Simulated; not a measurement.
The band gap in a series of structures.

Cell A: a slab of SiC (3C, zinc blende, F-43m) cut along (100), 14 atoms, square cell of 3.10 Å (9.6 Å²), symmetry Pmm2 within 0.02 Å, 12.7 Å thick under 16 Å of vacuum, in-plane vectors held at the crystal's; planes from bottom to top: H2 | C | Si | C | Si | C | Si | C | Si | C | Si | C | Si, its two faces unlike (dipole correction applied); added, foreign or displaced atoms, below the bottom plane: two times H bound to 1 C at 1.08 Å; spin state with PBE: run without spin, k-point mesh 10×10×1.
```
CELL_PARAMETERS angstrom
      3.09678     0.00000     0.00000
      0.00000     3.09678     0.00000
      0.00000     0.00000    28.70951
ATOMIC_POSITIONS crystal
  C  0.00000 0.00000 0.30297
  Si 0.50000 0.00000 0.33988
  C  0.50000 0.50000 0.37789
  Si 0.00000 0.50000 0.41606
  C  0.00000 0.00000 0.45418
  Si 0.50000 0.00000 0.49232
  C  0.50000 0.50000 0.53046
  Si 0.00000 0.50000 0.56861
  C  0.00000 0.00000 0.60671
  Si 0.50000 0.00000 0.64479
  C  0.50000 0.50000 0.68266
  Si 0.00000 0.50000 0.72158
  H  0.99940 0.27157 0.27918
  H  0.00060 0.72843 0.27918
```

Cell B: a slab of SiC (3C, zinc blende, F-43m) cut along (100), 28 atoms, rectangular cell of 3.10 × 6.19 Å (19.2 Å²), symmetry Pmm2 within 0.02 Å, 12.7 Å thick under 16 Å of vacuum, in-plane vectors held at the crystal's; planes from bottom to top: H4 | C2 | Si2 | C2 | Si2 | C2 | Si2 | C2 | Si2 | C2 | Si2 | C2 | Si2, its two faces unlike (dipole correction applied); added, foreign or displaced atoms, below the bottom plane: four times H bound to 1 C at 1.08 Å; spin state with PBE: run without spin, k-point mesh 10×5×1.
```xyz
28
Lattice="3.0968 0.0000 0.0000 0.0000 6.1936 0.0000 0.0000 0.0000 28.7095" Properties=species:S:1:pos:R:3 pbc="T T T"
C      0.0000     0.7742     8.7010
Si     1.5484     0.7742     9.7605
C      1.5484     2.3237    10.8502
Si     0.0000     2.3234    11.9457
C      0.0000     0.7742    13.0377
Si     1.5484     0.7742    14.1317
C      1.5484     2.3182    15.2302
Si     0.0000     2.3149    16.3254
C      0.0000     0.7742    17.4339
Si     1.5484     0.7742    18.5339
C      1.5484     2.3341    19.6001
Si     0.0000     2.5128    20.7022
C      0.0000     3.8710     8.6979
Si     1.5484     3.8710     9.7577
C      1.5484     5.4182    10.8502
Si     0.0000     5.4185    11.9457
C      0.0000     3.8710    13.0428
Si     1.5484     3.8710    14.1388
C      1.5484     5.4237    15.2302
Si     0.0000     5.4270    16.3254
C      0.0000     3.8710    17.4047
Si     1.5484     3.8710    18.4905
C      1.5484     5.4079    19.6001
Si     0.0000     5.2291    20.7022
H      3.0965     1.6153     8.0182
H      0.0002    -0.0669     8.0182
H      3.0965     4.7118     8.0148
H      0.0002     3.0301     8.0148
```

Computed with an electronic-structure code (plane waves, PAW), its PAW set soft_1, cutoff 500 eV. The structures are at rest with PBE, within the held lattices; other levels are single points on them. Neutral cells; Fermi-Dirac smearing of at most 0.05 eV in the solids, energies taken to zero width. The lattices are those relaxed with PBE, so at other levels the solids can be strained. Larger cells are relaxed from a start prepared with the learned potential CHGNet till forces fall under 0.03 eV/Å, which some starts already meet. No structure search was made; lower ones may exist. Values are for these cell sizes. A dispersion term ran beside these levels; it doesn't touch the electrons. Gaps are highest filled to lowest empty Kohn-Sham level on the run's k-point mesh, states of defects and surfaces included; edges off the mesh make the true gap smaller, and under 0.08 eV counts as none; a gap is called direct where the least direct separation is within 0.02 eV of it.

Question: Give the band gap (eV) at the level r2SCAN, cell by cell.

Answer: 
```json
[
 {"cell": "A", "r2SCAN": "0.36"},
 {"cell": "B", "r2SCAN": "0.25"}
]
```

With r2SCAN the value of A exceeds that of B by 0.11 eV.

The program is a code for electronic structure.
